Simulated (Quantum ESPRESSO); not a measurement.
## Quick settings and what they miss: RbCaI₃ (P1, 5 atoms in the cell)

Self-consistent single point.

```
CELL_PARAMETERS angstrom
      4.39332    -4.38915     0.00000
      4.39332     4.38915     0.00000
     -0.00628     0.00000     6.20769
ATOMIC_POSITIONS crystal
  Rb 0.99777 0.99786 0.00124
  Ca 0.50837 0.50793 0.48033
  I  0.48183 0.01331 0.49182
  I  0.01898 0.49850 0.48188
  I  0.49819 0.48753 0.98261
```

Computed with LDA (PZ), GBRV 1.5 ultrasoft (LDA) pseudopotentials (plane waves; Quantum ESPRESSO).

Base settings: ecutwfc = 40 Ry; ecutrho = 200 Ry; occupations = smearing; smearing = fd; degauss = 0.00147 Ry; potentials = {Rb: rb_lda_v1.uspp.F.UPF, Ca: ca_lda_v1.uspp.F.UPF, I: i_lda_v1.uspp.F.UPF}; K_POINTS = automatic 3 3 3 0 0 0; conv_thr = 1e-08 Ry.

Tight run (finer mesh or higher cutoff; not a proven limit): ecutwfc: 40 Ry → 56 Ry; ecutrho: 200 Ry → 280 Ry; conv_thr: 1e-08 Ry → 7.3e-11 Ry; K_POINTS: automatic 3 3 3 0 0 0 → automatic 5 5 5 0 0 0. It gave top of the valence band (on the code's own zero) 1.56 eV; gap on the k-point mesh 3.14 eV; pressure -1.92 GPa; largest force (vector length) 0.337 eV/Å.

Quick runs, as changes from the base:
- A: the base itself
- B: ecutwfc: 40 Ry → 24 Ry; ecutrho: 200 Ry → 120 Ry; K_POINTS: automatic 3 3 3 0 0 0 → automatic 3 3 3 1 1 1
- C: ecutwfc: 40 Ry → 28 Ry; ecutrho: 200 Ry → 140 Ry; K_POINTS: automatic 3 3 3 0 0 0 → automatic 4 4 4 0 0 0
- D: ecutwfc: 40 Ry → 32 Ry; ecutrho: 200 Ry → 160 Ry; K_POINTS: automatic 3 3 3 0 0 0 → automatic 2 2 2 0 0 0

Gaps are read on each run's own mesh, which may miss the band edges.

The count of work is k-points × plane waves × bands × iterations; it is no time. Core times come from one kind of shared machine and are given to one figure; runs under 30 s give none.

The starting cell comes from a database of computed structures (which also holds hypothetical and non-ambient phases and stackings), without a prior relaxation at this level. Its atoms were displaced at random from the sites of space group no. 8. Spin-orbit coupling is off.

```
run  energy less tight (meV/atom)  pressure less tight (GPa)  largest miss in a force vector (eV/Å)  gap on the mesh less tight (eV)  count of work / tight  core time / tight (rough)
---  ----------------------------  -------------------------  -------------------------------------  -------------------------------  ---------------------  -------------------------
A                             1.3                       0.01                                  0.004                            0.102                   0.12                        0.2
B                             1.5                      -0.05                                  0.002                            0.521                  0.056                        0.1
C                             1.1                       0.00                                  0.001                           -0.067                   0.18                        0.2
D                            16.0                       0.14                                  0.033                           -0.076                  0.043                       0.10
```

Among the runs at the tight run's level, the energy misses run from 1.1 to 16.0 meV/atom.

Left out of this page: 2 runs of the series outside the window shown, repeating another row's setting, or not comparable.
